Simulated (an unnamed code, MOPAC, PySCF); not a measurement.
Two conformers of C3H5NO (SMILES N#CCCO), B3LYP-D3(BJ)/def2-TZVP minima.
Conformer 1 (charge 0, multiplicity 1, Z-matrix in Å and degrees):
```
C
H 1 1.0918
H 1 1.0929 2 108.04
C 1 1.4578 2 108.83 3 118.41
N 4 1.1501 2 151.43 1 -173.30
C 1 1.5380 2 109.62 3 -120.08
H 6 1.0897 1 108.49 2 59.31
H 6 1.0951 7 108.19 1 -118.76
O 6 1.4113 7 106.36 8 -120.08
H 9 0.9649 6 109.14 7 172.73
```
Conformer 2 (charge 0, multiplicity 1, Z-matrix in Å and degrees):
```
C
H 1 1.0917
H 1 1.0933 2 107.42
C 1 1.4569 2 109.39 3 117.78
N 4 1.1498 3 151.04 1 176.44
C 1 1.5386 2 109.30 3 -119.45
H 6 1.0894 1 109.50 2 -61.13
H 6 1.0943 7 107.82 1 119.45
O 6 1.4143 7 106.41 8 120.22
H 9 0.9632 6 109.39 7 -165.81
```

No zero-point or thermal terms.

Rows in STO-3G carry no dispersion term and start afresh at each structure. The state reached by PM6 isn't checked.

Codes used: the unnamed code with Gaussian orbitals; MOPAC for PM6 (differences of heats of formation); PySCF for STO-3G rows, the dispersion terms. Values without a source in brackets are computed.

Question: One of these levels gives 0.53 kcal/mol for the electronic energy of conformer 2 less that of conformer 1. Which one is it?
A. revPBE-D3(BJ)/def2-TZVPP
B. PM6
C. HF/STO-3G

Answer: C, HF/STO-3G. The others give 0.02 (PM6), 1.23 (revPBE-D3(BJ)/def2-TZVPP)
